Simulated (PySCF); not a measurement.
Gas-phase reaction: SnCl₃ + H = SnHCl₃

Energies from PySCF (xtb for GFN2), thermal terms from the rigid-rotor harmonic-oscillator model, ideal gas at 1 bar. † marks an energy on the PBE0/def2-TZVP geometry and frequencies; other levels use their own. CCSD(T) freezes the core. Open shells (unrestricted): SnCl₃ (multiplicity 2), H (multiplicity 2); the rest are closed-shell singlets. GFN2 has no spin-polarisation term. B3LYP is the form with VWN-RPA correlation. Sn: scalar-relativistic def2 core potential, no spin-orbit coupling. SnCl₃, SnHCl₃: computed as isolated molecules; such fragments, hydroxides, amides, oligomers or adducts are transient or little studied in the gas. CCSD(T) isn't extrapolated to the basis-set limit.

```
level               ΔH°(298 K), kJ
------------------  --------------
B3LYP/def2-TZVP†              -272
BLYP/def2-TZVP†               -254
CCSD(T)/def2-SVP†             -286
GFN2-xTB                       [?]
M06-2X/def2-TZVP†              [?]
PBE/def2-TZVP†                -259
PBE0/def2-SVP†                 [?]
PBE0/def2-TZVP                 [?]
LDA/def2-TZVP†                -301
ωB97M-V/def2-TZVP†            -291
ωB97X-V/def2-TZVP†            -297
```

Some entries are withheld; supply them.


- GFN2-xTB, ΔH°(298 K), kJ: -217
- M06-2X/def2-TZVP†, ΔH°(298 K), kJ: -275
- PBE0/def2-SVP†, ΔH°(298 K), kJ: -270
- PBE0/def2-TZVP, ΔH°(298 K), kJ: -274
